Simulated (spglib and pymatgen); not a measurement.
Consider the following.

```yaml
crystal:
  lattice:
    - [6.71556, 0.00000, 0.00000]
    - [-3.35778, 5.81585, 0.00000]
    - [0.00000, 0.00000, 12.00529]
  atoms:
    - { symbol: Nb, position: [0.50634, 0.49366, 0.75000] }
    - { symbol: Nb, position: [0.49366, 0.50634, 0.25000] }
    - { symbol: Nb, position: [0.01268, 0.50634, 0.25000] }
    - { symbol: Nb, position: [0.98732, 0.49366, 0.75000] }
    - { symbol: Nb, position: [0.50634, 0.01268, 0.75000] }
    - { symbol: Nb, position: [0.49366, 0.98732, 0.25000] }
    - { symbol: Nb, position: [0.00000, 0.00000, 0.75000] }
    - { symbol: Nb, position: [0.00000, 0.00000, 0.25000] }
    - { symbol: Co, position: [0.00000, 0.00000, 0.50000] }
    - { symbol: Co, position: [0.00000, 0.00000, 0.00000] }
    - { symbol: S, position: [0.16670, 0.83330, 0.62048] }
    - { symbol: S, position: [0.83330, 0.16670, 0.37952] }
    - { symbol: S, position: [0.33340, 0.16670, 0.12048] }
    - { symbol: S, position: [0.66660, 0.83330, 0.87952] }
    - { symbol: S, position: [0.16670, 0.33340, 0.62048] }
    - { symbol: S, position: [0.83330, 0.66660, 0.37952] }
    - { symbol: S, position: [0.83330, 0.16670, 0.12048] }
    - { symbol: S, position: [0.16670, 0.83330, 0.87952] }
    - { symbol: S, position: [0.66660, 0.83330, 0.62048] }
    - { symbol: S, position: [0.33340, 0.16670, 0.37952] }
    - { symbol: S, position: [0.83330, 0.66660, 0.12048] }
    - { symbol: S, position: [0.16670, 0.33340, 0.87952] }
    - { symbol: S, position: [0.66667, 0.33333, 0.61659] }
    - { symbol: S, position: [0.33333, 0.66667, 0.38341] }
    - { symbol: S, position: [0.33333, 0.66667, 0.11659] }
    - { symbol: S, position: [0.66667, 0.33333, 0.88341] }
```

Find the space group, the conventional cell and the occupied Wyckoff positions.

Hexagonal, point group 6/mmm, Pearson symbol hP26; the primitive cell holds 26 atoms. Sites, in one of the equivalent choices of origin:

Space group P6₃/mmc (No. 194); a = 6.7156 Å, b = 6.7156 Å, c = 12.0053 Å, α = 90.00°, β = 90.00°, γ = 120.00°

```
atom  site  symmetry       x       y       z
----  ----  --------  ------  ------  ------
Nb      6h       mm2  0.0127  0.5063  0.2500
Nb      2b      -6m2  0.0000  0.0000  0.2500
Co      2a      -3m.  0.0000  0.0000  0.0000
S      12k       .m.  0.3334  0.1667  0.1205
S       4f       3m.  0.3333  0.6667  0.1166
```

Structure: Materials Project mp-1094100, relaxed with DFT. Worked out with spglib and pymatgen to 0.01 Å.
